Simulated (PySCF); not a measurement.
Gas-phase reaction: 2 C₂H₆ + O₂ ⇌ 2 CH₃CHO (ethanal) + 2 H₂

Method: PySCF energies plus ideal-gas RRHO corrections (1 bar). Table values come from the NASA 1993 polynomials. † marks an energy on the PBE0/def2-TZVP geometry and frequencies; other levels use their own. CCSD(T) freezes the core. 6-31G* has spherical d functions here. Open shells (unrestricted): O₂ (multiplicity 3); the rest are closed-shell singlets. B3LYP is the form with VWN-RPA correlation. CCSD(T) isn't extrapolated to the basis-set limit; its ΔH°(298 K) is -136.8 kJ in def2-SVP and -153.2 kJ in def2-TZVPP. The harmonic model lacks anharmonicity and excited electronic states, which grow with temperature; levels with a mode under 35 cm⁻¹ are left out. Internal rotation in C₂H₆, CH₃CHO (ethanal) is treated as a harmonic vibration of one conformer, which makes the entropy rough.

log10 K (1 bar standard state):

| T (K) | table | B3LYP/def2-TZVP† | CCSD(T)/def2-SVP† | HF/6-31G* |
|---|---|---|---|---|
| 500 | 24.0 | 22.3 | 21.0 | 15.2 |
| 1200 | 14.5 | 13.9 | 13.4 | 11.0 |
| 1400 | 13.6 | 13.1 | 12.7 | 10.6 |
| 1600 | 12.9 | 12.5 | 12.1 | 10.4 |
| 2500 | 11.1 | 10.9 | 10.7 | 9.6 |
Ten kJ in ΔG° is worth 1.04 decades in K at 500 K and 0.21 at 2500 K.
